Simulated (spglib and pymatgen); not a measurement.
Space group Imma (No. 74); a = 7.312 Å, b = 7.534 Å, c = 10.627 Å, α = 90.00°, β = 90.00°, γ = 90.00°

```tsv
atom	site	symmetry	x	y	z
Cs	4e	mm2	0.0000	0.2500	0.6225
Fe	4a	2/m..	0.0000	0.0000	0.0000
Cu	4c	.2/m.	0.2500	0.2500	0.2500
F	4e	mm2	0.0000	0.7500	0.0652
F	4e	mm2	0.0000	0.2500	0.3178
F	16j	1	0.1919	0.0504	0.1211
```

### Question
Which reflections appear in the electron diffraction pattern down [011]?

### Answer
one of each Friedel pair, out to 0.73 1/Å (kinematic intensities, thin crystal, no double diffraction; above 0.5 % of the strongest):

```tsv
hkl	g (1/Å)	d (Å)	I (%)
0 1 -1	0.163	6.146	0.5
200	0.274	3.656	36
2 1 -1	0.318	3.142	52
2 -1 1	0.318	3.142	52
0 2 -2	0.325	3.073	36
0 3 -3	0.488	2.049	78
400	0.547	1.828	100
4 2 -2	0.636	1.571	12
4 -2 2	0.636	1.571	12
0 4 -4	0.651	1.537	0.5
2 4 -4	0.706	1.417	5.9
2 -4 4	0.706	1.417	5.9
4 3 -3	0.733	1.364	21
4 -3 3	0.733	1.364	21
```

Coordinates from mp-1228920 of the Materials Project (computed, not measured). Worked out with spglib and pymatgen to 0.01 Å.
